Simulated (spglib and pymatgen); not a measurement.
Simulated powder pattern, Cu Kα1, λ = 1.54056 Å (kinematic, ideal powder, no thermal factors, no anomalous dispersion; the 14 strongest lines at most, above 1 %, up to 2θ = 90°):

```
2θ (°)  I/Imax (%)
------  ----------
21.18          3.8
27.11          5.0
34.14           17
34.66          100
42.86          9.2
43.14          9.1
55.90           16
56.13           16
61.46           17
62.44           11
71.91          3.4
73.13          7.5
73.23         10.0
73.62          9.8
```

Pick the candidate that matches the pattern.
(A) PdSO4, C2/c (No. 15), a = 7.4903 Å, b = 6.3603 Å, c = 7.7776 Å, α = γ = 90.00°, β = 100.70°
(B) CuPdO2, Pmna (No. 53), a = 5.2476 Å, b = 4.1905 Å, c = 4.2161 Å, α = β = γ = 90.00°
(C) PdSeO4, C2/c (No. 15), a = 8.0589 Å, b = 5.6510 Å, c = 8.0069 Å, α = γ = 90.00°, β = 95.75°
(D) ErCu4Pd, F-43m (No. 216), a = b = c = 6.9631 Å, α = β = γ = 90.00°

B, CuPdO2, Pmna (No. 53), a = 5.2476 Å, b = 4.1905 Å, c = 4.2161 Å, α = β = γ = 90.00°

Other candidates: ErCu4Pd, DFT-relaxed, Materials Project mp-1077518; PdSO4, DFT-relaxed, Materials Project mp-2677258; PdSeO4, DFT-relaxed, Materials Project mp-561490.

Coordinates from mp-997012 of the Materials Project (computed, not measured). Analysis: spglib and pymatgen, 0.01 Å.
